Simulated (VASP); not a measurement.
# TePtS with vdW-DF2: from relaxation to properties, part 3 of 4

What structure does TePtS take at this level, and what are its properties? The cell is invented: it takes the structure of COD entry 9009116, Te2Pt (space group 164 there), with some of its atoms replaced by other elements, volume scaled by an estimate. It may not be a known or stable phase.

VASP 6.6.1, plane waves and PAW; the level of theory is named at each step.

Still holding for the runs below: The k-mesh is coarse for a metal.

So far. Step 3 (Relaxing cell and atoms (vdW-DF2)): It ends with a largest force of 0.007 eV/Å and a pressure of 0.04 GPa. Step 4 (Single point with fields (vdW-DF2)): In this run the pressure is 0.04 GPa, small enough to go on. The relaxed cell has a = 3.964, c = 5.426 Å (conventional setting).

### Step 5. Bands along the symmetry lines (vdW-DF2)

Level of this step: vdW-DF2; plane waves and PAW (Pt, Te, S); invented cell (VASP).

Levels along the symmetry lines show where the bands peak and cross; KPOINTS_OPT computes them in the converged potential.

File INCAR:

```
SYSTEM = TePtS
PREC = Accurate
ENCUT = 400
EDIFF = 1E-06
NELM = 100
ISMEAR = 0
SIGMA = 0.05
LREAL = .FALSE.
ALGO = Normal
GGA = ML
AGGAC = 0
LUSE_VDW = .TRUE.
ZAB_VDW = -1.8867
LASPH = .TRUE.
NBANDS = 24
LORBIT = 11
LWAVE = .FALSE.
LCHARG = .FALSE.
```

File POSCAR:

```
TePtS
1.0
    3.9641115032      0.0000000000      0.0000000000
   -1.9820557517      3.4330207260      0.0000000000
    0.0000000000      0.0000000000      5.4263010959
Pt Te S
1 1 1
Direct
    0.0000000000      0.0000000000      0.0138542171
    0.6666666700      0.3333333300      0.7425855919
    0.3333333300      0.6666666700      0.2435601910
```

File KPOINTS:

```
Automatic mesh
0
Gamma
6 6 4
0 0 0
```

File KPOINTS_OPT:

```
Line mode
16
Line-mode
Reciprocal
  0.00000000   0.00000000   0.00000000 GAMMA
  0.50000000   0.00000000   0.00000000 M

  0.50000000   0.00000000   0.00000000 M
  0.33333333   0.33333333   0.00000000 K

  0.33333333   0.33333333   0.00000000 K
  0.00000000   0.00000000   0.00000000 GAMMA

  0.00000000   0.00000000   0.00000000 GAMMA
  0.00000000   0.00000000   0.50000000 A

  0.00000000   0.00000000   0.50000000 A
  0.50000000   0.00000000   0.50000000 L

  0.50000000   0.00000000   0.50000000 L
  0.33333333   0.33333333   0.50000000 H

  0.33333333   0.33333333   0.50000000 H
  0.00000000   0.00000000   0.50000000 A

  0.50000000   0.00000000   0.50000000 L
  0.50000000   0.00000000   0.00000000 M

  0.33333333   0.33333333   0.00000000 K
  0.33333333   0.33333333   0.50000000 H
```

PAW data sets: Pt, Te and S (PBE family, release 64).

On the command line:

```console
$ mpirun -np 1 vasp_std
```

The log of the run:

```text
[... set-up lines as in an earlier step ...]
 entering main loop
       N       E                     dE             d eps       ncg     rms          rms(c)
DAV:   1     0.906136872024E+02    0.90614E+02   -0.78051E+03  1176   0.628E+02
DAV:   2    -0.392723180765E+01   -0.94541E+02   -0.90351E+02  1376   0.148E+02
DAV:   3    -0.791667663442E+01   -0.39894E+01   -0.39650E+01  1512   0.298E+01
DAV:   4    -0.796206764075E+01   -0.45391E-01   -0.45385E-01  1376   0.364E+00
DAV:   5    -0.796287788683E+01   -0.81025E-03   -0.81024E-03  1520   0.439E-01    0.109E+01
DAV:   6    -0.720267991380E+01    0.76020E+00   -0.43790E+00  1400   0.163E+01    0.853E+00
DAV:   7    -0.685429642758E+01    0.34838E+00   -0.10637E+00  1288   0.773E+00    0.383E+00
DAV:   8    -0.685287121112E+01    0.14252E-02   -0.88857E-02  1504   0.163E+00    0.135E+00
DAV:   9    -0.685450805630E+01   -0.16368E-02   -0.96529E-03  1512   0.573E-01    0.362E-01
DAV:  10    -0.685500241269E+01   -0.49436E-03   -0.14773E-03  1344   0.210E-01    0.194E-01
DAV:  11    -0.685511786541E+01   -0.11545E-03   -0.36682E-04  1480   0.105E-01    0.434E-02
DAV:  12    -0.685513037990E+01   -0.12514E-04   -0.29132E-05  1432   0.302E-02    0.183E-02
DAV:  13    -0.685513310780E+01   -0.27279E-05   -0.82916E-06  1408   0.178E-02    0.635E-03
DAV:  14    -0.685513313599E+01   -0.28185E-07   -0.58780E-07  1000   0.379E-03
   1 F= -.68551331E+01 E0= -.68547518E+01  d E =-.762654E-03
 Start KPOINTS_OPT (optional k-point list driver)
k-point batch [1-24\144]
       N       E                     dE             ncg
DAV:   1     0.303084151054E+04   -0.65645E+04     1184
DAV:   2     0.733389089250E+03   -0.22975E+04     1376
DAV:   3     0.634201307916E+03   -0.99188E+02     1488
DAV:   4     0.632939830970E+03   -0.12615E+01     1424
DAV:   5     0.632913978504E+03   -0.25852E-01     1512
DAV:   6     0.632913056314E+03   -0.92219E-03     1416
DAV:   7     0.632913028325E+03   -0.27990E-04     1472
DAV:   8     0.632913027183E+03   -0.11422E-05     1152
DAV:   9     0.632913027127E+03   -0.55461E-07     1136
[...]
k-point batch [121-144\144]
       N       E                     dE             ncg
DAV:   1     0.287124147868E+04   -0.12440E+05     1168
DAV:   2     0.646758186832E+03   -0.22245E+04     1464
DAV:   3     0.557048794779E+03   -0.89709E+02     1400
DAV:   4     0.555889206893E+03   -0.11596E+01     1552
DAV:   5     0.555870430666E+03   -0.18776E-01     1464
DAV:   6     0.555869788914E+03   -0.64175E-03     1552
DAV:   7     0.555869765667E+03   -0.23247E-04     1368
DAV:   8     0.555869764717E+03   -0.94934E-06     1200
```

The job ended after 2.9 min (1 MPI rank of AMD EPYC 7R43, shared host; peak memory 0.34 GiB).

OUTCAR, selected parts (step 5):

```text
   k-points           NKPTS =     24   k-points in BZ     NKDIM =     24   number of bands    NBANDS=     24

   NELECT =      22.0000    total number of electrons

 E-fermi :   6.0976

 k-point     1 :       0.0000    0.0000    0.0000
  band No.  band energies     occupation
    ...
      6       2.9370      2.00000
      7       2.9370      2.00000
      8       3.9127      2.00000
      9       5.3458      2.00000
     10       5.3458      2.00000
     11       6.4897      0.00000
     12       7.4628      0.00000
     13       7.4628      0.00000
     14       9.3585      0.00000
     15      10.7147      0.00000
    ...

Total vdW correction in eV:      3.4978226

  Total        0.0149222      0.0149222      0.0264900     -0.0000000      0.0000000      0.0000000
  in kB        0.3237550      0.3237549      0.5747325     -0.0000000      0.0000000      0.0000000
  external PRESSURE =       0.4074142 kB  Pullay stress =       0.0000000 kB

 POSITION                                       TOTAL-FORCE (eV/Angst)
 -----------------------------------------------------------------------------------
      0.00000      0.00000      0.07518         0.000000      0.000000     -0.006621
      1.98206      1.14434      4.02949        -0.000000     -0.000000      0.006583
     -0.00000      2.28868      1.32163        -0.000000     -0.000000      0.000038
 -----------------------------------------------------------------------------------
    total drift:                                0.000005      0.000000     -0.000077

  FREE ENERGIE OF THE ION-ELECTRON SYSTEM (eV)
  ---------------------------------------------------
  free  energy   TOTEN  =        -6.8551331360 eV

  energy  without entropy=       -6.8543704823  energy(sigma->0) =       -6.85475181

Total vdW correction in eV:      3.4978144

[... 10 parts as in an earlier step ...]

[... 6 further parts left out ...]
```

Spin-orbit coupling is off here; with elements this heavy it splits and shifts levels by tenths of an eV or more.

This step gave:

* bands: 24
* pressure: 0.04074 GPa

Electronic bands along the path, in eV, zero at the Fermi level; # counts the bands kept:

```csv
point,#6,#7,#8,#9,#10,#11,#12,#13
Γ,-2.18,-0.75,-0.75,0.39,1.37,1.37,3.26,4.62
0.47 of the way,-2.76,-1.70,-1.31,-0.83,1.16,1.53,4.39,5.64
M,-2.89,-2.64,-2.61,-2.41,0.57,1.88,4.01,5.86
0.47 of the way,-2.96,-2.45,-2.31,-1.46,0.33,1.06,3.81,6.40
K,-3.08,-1.98,-1.51,-1.43,-0.26,0.39,3.50,7.08
0.47 of the way,-2.82,-2.10,-1.91,-0.40,0.61,1.33,4.30,6.29
Γ,-2.18,-0.75,-0.75,0.39,1.37,1.37,3.26,4.62
0.47 of the way,-2.21,-0.91,-0.91,-0.51,1.63,1.63,4.03,5.00
A,-2.42,-1.45,-1.09,-1.09,1.96,1.96,4.91,5.55
0.47 of the way,-2.71,-1.27,-1.11,-0.91,0.46,1.16,4.02,5.85
L,-2.85,-2.62,-2.09,-1.01,0.90,1.20,3.64,4.96
0.47 of the way,-2.93,-2.76,-2.00,-1.58,1.05,1.62,4.11,5.90
H,-3.39,-2.79,-2.14,-1.96,1.20,2.00,4.91,6.53
0.47 of the way,-2.74,-1.56,-1.37,-1.23,0.38,1.15,4.38,6.18
A,-2.42,-1.45,-1.09,-1.09,1.96,1.96,4.91,5.55
jump to L,-2.85,-2.62,-2.09,-1.01,0.90,1.20,3.64,4.96
0.47 of the way,-2.86,-2.63,-2.35,-1.68,1.16,1.33,3.46,5.15
M,-2.89,-2.64,-2.61,-2.41,0.57,1.88,4.01,5.86
jump to K,-3.08,-1.98,-1.51,-1.43,-0.26,0.39,3.50,7.08
0.47 of the way,-3.13,-2.43,-1.87,-1.74,0.42,1.14,4.16,7.26
H,-3.39,-2.79,-2.14,-1.96,1.20,2.00,4.91,6.53
```

Of the projections kept (Pt, Te, S), the largest for each band there; the rest of the weight can lie on other orbitals:

```
point       #6       #7       #8       #9      #10      #11      #12      #13
    Γ  Pt 0.89   S 0.56   S 0.56   S 0.56  Te 0.46  Te 0.46  Pt 0.56  Te 0.51
    M  Pt 0.84  Pt 0.90  Pt 0.50  Pt 0.75  Pt 0.59  Pt 0.39  Pt 0.57  Pt 0.52
    K  Pt 0.94   S 0.37  Pt 0.57  Pt 0.62  Pt 0.66  Pt 0.60  Pt 0.65  Pt 0.40
    Γ  Pt 0.89   S 0.56   S 0.56   S 0.56  Te 0.46  Te 0.46  Pt 0.56  Te 0.51
    A  Te 0.50  Pt 0.59   S 0.54   S 0.54  Te 0.42  Te 0.42  Pt 0.61  Pt 0.49
    L  Pt 0.98  Pt 0.95   S 0.44   S 0.51  Pt 0.48  Pt 0.51  Pt 0.51  Te 0.56
```

There is no gap at this level.

### Step 6. Density of states (vdW-DF2)

Here the states are counted by energy and projected on the atoms. The mesh is finer than in the run before.

Edit INCAR of step 5 so:

```diff
@@ -5,3 +5,3 @@
 NELM = 100
-ISMEAR = 0
+ISMEAR = -5
 SIGMA = 0.05
@@ -18 +18,2 @@
 LCHARG = .FALSE.
+NEDOS = 2001
```

POSCAR is that of step 5.

File KPOINTS:

```
Automatic mesh
0
Gamma
8 8 5
0 0 0
```

On the command line:

```console
$ mpirun -np 1 vasp_std
```

The log of the run:

```text
[... set-up lines as in an earlier step ...]
 entering main loop
       N       E                     dE             d eps       ncg     rms          rms(c)
DAV:   1     0.906742122944E+02    0.90674E+02   -0.78343E+03  1960   0.631E+02
DAV:   2    -0.379524125996E+01   -0.94469E+02   -0.89927E+02  2312   0.147E+02
DAV:   3    -0.791670810553E+01   -0.41215E+01   -0.40938E+01  2480   0.301E+01
DAV:   4    -0.796397306559E+01   -0.47265E-01   -0.47260E-01  2304   0.368E+00
DAV:   5    -0.796478091916E+01   -0.80785E-03   -0.80784E-03  2544   0.425E-01    0.109E+01
DAV:   6    -0.720419159683E+01    0.76059E+00   -0.42474E+00  2328   0.164E+01    0.857E+00
DAV:   7    -0.684853346245E+01    0.35566E+00   -0.10962E+00  2096   0.775E+00    0.379E+00
DAV:   8    -0.684622081393E+01    0.23126E-02   -0.88893E-02  2512   0.168E+00    0.137E+00
DAV:   9    -0.684829685532E+01   -0.20760E-02   -0.10003E-02  2472   0.564E-01    0.346E-01
DAV:  10    -0.684882158696E+01   -0.52473E-03   -0.13301E-03  2280   0.194E-01    0.195E-01
DAV:  11    -0.684892154937E+01   -0.99962E-04   -0.38059E-04  2488   0.108E-01    0.438E-02
DAV:  12    -0.684894297294E+01   -0.21424E-04   -0.28661E-05  2416   0.302E-02    0.183E-02
DAV:  13    -0.684893884307E+01    0.41299E-05   -0.75221E-06  2296   0.166E-02    0.640E-03
DAV:  14    -0.684894075555E+01   -0.19125E-05   -0.69511E-07  1608   0.432E-03    0.246E-03
DAV:  15    -0.684894008453E+01    0.67102E-06   -0.19152E-07  1280   0.276E-03
   1 F= -.68489401E+01 E0= -.68489401E+01  d E =0.000000E+00
 -----------------------------------------------------------------------------
|                                                                             |
|           W    W    AA    RRRRR   N    N  II  N    N   GGGG   !!!           |
|           W    W   A  A   R    R  NN   N  II  NN   N  G    G  !!!           |
|           W    W  A    A  R    R  N N  N  II  N N  N  G       !!!           |
|           W WW W  AAAAAA  RRRRR   N  N N  II  N  N N  G  GGG   !            |
|           WW  WW  A    A  R   R   N   NN  II  N   NN  G    G                |
|           W    W  A    A  R    R  N    N  II  N    N   GGGG   !!!           |
|                                                                             |
|     Tetrahedron method does not include variations of the Fermi             |
|     occupations, so forces and stress will be inaccurate. We suggest        |
|     using a different smearing scheme ISMEAR = 1 or 2 for metals in         |
|     relaxations.                                                            |
|                                                                             |
 -----------------------------------------------------------------------------
```

The job ended after 96 s (1 MPI rank; peak memory 0.36 GiB).

From OUTCAR (step 6):

```text
   k-points           NKPTS =     40   k-points in BZ     NKDIM =     40   number of bands    NBANDS=     24

   NELECT =      22.0000    total number of electrons

 E-fermi :   6.1385

 k-point     1 :       0.0000    0.0000    0.0000
  band No.  band energies     occupation
    ...
      6       2.9260      2.00000
      7       2.9260      2.00000
      8       3.9026      2.00000
      9       5.3490      2.00000
     10       5.3490      2.00000
     11       6.4978     -0.57532
     12       7.4606      0.00000
     13       7.4606      0.00000
     14       9.3601      0.00000
     15      10.7126      0.00000
    ...

Total vdW correction in eV:      3.4987583

  Total        0.0203981      0.0203981      0.0140115     -0.0000000      0.0000000     -0.0000000
  in kB        0.4425628      0.4425627      0.3039964     -0.0000000      0.0000000     -0.0000000
  external PRESSURE =       0.3963740 kB  Pullay stress =       0.0000000 kB

 POSITION                                       TOTAL-FORCE (eV/Angst)
 -----------------------------------------------------------------------------------
      0.00000      0.00000      0.07518         0.000000     -0.000000     -0.024945
      1.98206      1.14434      4.02949         0.000000     -0.000000      0.013938
     -0.00000      2.28868      1.32163        -0.000000      0.000000      0.011008
 -----------------------------------------------------------------------------------
    total drift:                                0.000005      0.000000      0.000151

  FREE ENERGIE OF THE ION-ELECTRON SYSTEM (eV)
  ---------------------------------------------------
  free  energy   TOTEN  =        -6.8489400845 eV

  energy  without entropy=       -6.8489400845  energy(sigma->0) =       -6.84894008

Total vdW correction in eV:      3.4987576

[... 6 parts as in an earlier step ...]

[... 10 further parts left out ...]
```

With tetrahedra the forces and stress of a metal are not exact derivatives of the energy.

Numbers from this step:

```yaml
scf_cycles: 15
irreducible_k_points: 40
free_energy_toten: -6.849 eV
fermi_energy: 6.138 eV
pressure: 0.03964 GPa
dos_at_the_fermi_level: 0.2913 states/eV/cell
```

The density of states has structure finer than the step of the table below, so its rows give means over 1 eV, whole bins alone (the curve runs from -12.0 to 7.79 eV). Peaks (eV: height): total -11.5: 10.6, -4.9: 8.31, -4.6: 8.21, -2.9: 12.8; Pt d -4.9: 4.19, -4.6: 3.37, -3.5: 3.68, -2.9: 9.56; S p -4.9: 0.917, -4.6: 0.949, -1.3: 0.785, 1.3: 0.835; Te p -4.9: 0.827, -4.6: 0.855, -2.1: 0.664, 1.3: 1.14; Pt p -11.5: 0.207, -2.1: 0.268, 5.9: 0.268, 7.2: 0.569.

States under -12.0 eV and over 7.8 eV are left out. The density of states by energy, zero at the Fermi level; means over each step; 7 of 8 lines; values in states/eV/cell:

| energy (eV) | total | Pt d | S p | Te p | Pt p | Pt s | Te s |
| --- | --- | --- | --- | --- | --- | --- | --- |
| -11 | 0.741 | 0.0341 | 8.6e-4 | 0.00229 | 0.0143 | 0.00615 | 0.470 |
| -10 | 0 | 0 | 0 | 0 | 0 | 0 | 0 |
| -9 | 0 | 0 | 0 | 0 | 0 | 0 | 0 |
| -8 | 0 | 0 | 0 | 0 | 0 | 0 | 0 |
| -7 | 0 | 0 | 0 | 0 | 0 | 0 | 0 |
| -6 | 1.04 | 0.163 | 0.107 | 0.154 | 0.00678 | 0.180 | 0.00770 |
| -5 | 4.34 | 1.84 | 0.495 | 0.467 | 0.0587 | 0.155 | 0.0296 |
| -4 | 3.43 | 1.74 | 0.359 | 0.259 | 0.0671 | 0.0699 | 0.0288 |
| -3 | 3.72 | 2.49 | 0.198 | 0.183 | 0.0507 | 0.109 | 0.0219 |
| -2 | 3.25 | 1.19 | 0.518 | 0.405 | 0.152 | 0.0278 | 0.0196 |
| -1 | 2.06 | 0.448 | 0.513 | 0.317 | 0.110 | 0.00989 | 0.0173 |
| 0 | 0.875 | 0.254 | 0.141 | 0.160 | 0.0162 | 0.00579 | 0.0102 |
| 1 | 3.01 | 0.904 | 0.477 | 0.654 | 0.0260 | 0.0158 | 0.0236 |
| 2 | 0.353 | 0.101 | 0.0628 | 0.0890 | 0.00188 | 8.8e-4 | 0.00149 |
| 3 | 0.0142 | 6.3e-4 | 0.00148 | 9.2e-4 | 2.3e-4 | 0.00393 | 2.2e-4 |
| 4 | 1.88 | 0.0721 | 0.212 | 0.154 | 0.0486 | 0.528 | 0.0163 |
| 5 | 0.392 | 0.0110 | 0.0193 | 0.0232 | 0.0320 | 0.0379 | 0.0151 |
| 6 | 1.44 | 0.0421 | 0.0458 | 0.0671 | 0.154 | 0.0289 | 0.0364 |
| 7 | 2.29 | 0.0716 | 0.0847 | 0.0657 | 0.298 | 0.0192 | 0.0385 |

The finer mesh and the other smearing move the Fermi level by +0.04 eV from the 6×6×4 run, a small shift, which tests the Fermi level alone. Of the states within 0.3 eV of the Fermi level, the largest shares in the PAW spheres are Pt d 29 %, Te p 18 % and S p 16 %. The rest lies in smaller channels or between the spheres.

[end of part 3 of 4]

[Lines on the potential files, build, host, timing and source positions are cut from VASP's logs without a mark.]

[Logs are printed without paths, hosts, clocks, repeated set-up lines and the standing remarks that a program may print on its own settings, such as how far it seeks lower states.]

[Hosts, paths, dates, database ids (printed as entryN), source tags and the programs' standing remarks are cut or masked in the printed files.]

[A measured line is paired with the nearest computed mode of its activity, which favours agreement.]

[In band tables of VASP the shares of atoms and orbitals are scaled to a sum of 1 inside the atoms' spheres.]
